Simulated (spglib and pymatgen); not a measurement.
## LaCeNi10 in Pmmm

Space group Pmmm (No. 47); a = 3.9458 Å, b = 4.9001 Å, c = 8.4859 Å, α = β = γ = 90.00°

```json
[
 {"atom": "La", "site": "1c", "symmetry": "mmm", "x": "0.0000", "y": "0.0000", "z": "0.5000"},
 {"atom": "Ce", "site": "1e", "symmetry": "mmm", "x": "0.0000", "y": "0.5000", "z": "0.0000"},
 {"atom": "Ni", "site": "2r", "symmetry": "mm2", "x": "0.0000", "y": "0.5000", "z": "0.3258"},
 {"atom": "Ni", "site": "2q", "symmetry": "mm2", "x": "0.0000", "y": "0.0000", "z": "0.1610"},
 {"atom": "Ni", "site": "1h", "symmetry": "mmm", "x": "0.5000", "y": "0.5000", "z": "0.5000"},
 {"atom": "Ni", "site": "1b", "symmetry": "mmm", "x": "0.5000", "y": "0.0000", "z": "0.0000"},
 {"atom": "Ni", "site": "4v", "symmetry": "m..", "x": "0.5000", "y": "0.2520", "z": "0.2452"}
]
```

**Question.** List all atoms of the conventional cell.

**Answer.** 12 atoms, in fractional coordinates:

```json
[
 {"atom": "La", "x": "0.0000", "y": "0.0000", "z": "0.5000"},
 {"atom": "Ce", "x": "0.0000", "y": "0.5000", "z": "0.0000"},
 {"atom": "Ni", "x": "0.0000", "y": "0.5000", "z": "0.3258"},
 {"atom": "Ni", "x": "0.0000", "y": "0.5000", "z": "0.6742"},
 {"atom": "Ni", "x": "0.0000", "y": "0.0000", "z": "0.1610"},
 {"atom": "Ni", "x": "0.0000", "y": "0.0000", "z": "0.8390"},
 {"atom": "Ni", "x": "0.5000", "y": "0.5000", "z": "0.5000"},
 {"atom": "Ni", "x": "0.5000", "y": "0.0000", "z": "0.0000"},
 {"atom": "Ni", "x": "0.5000", "y": "0.2520", "z": "0.2452"},
 {"atom": "Ni", "x": "0.5000", "y": "0.2520", "z": "0.7548"},
 {"atom": "Ni", "x": "0.5000", "y": "0.7480", "z": "0.2452"},
 {"atom": "Ni", "x": "0.5000", "y": "0.7480", "z": "0.7548"}
]
```

Structure: Materials Project mp-1223428, relaxed with DFT. Worked out with spglib and pymatgen to 0.01 Å.
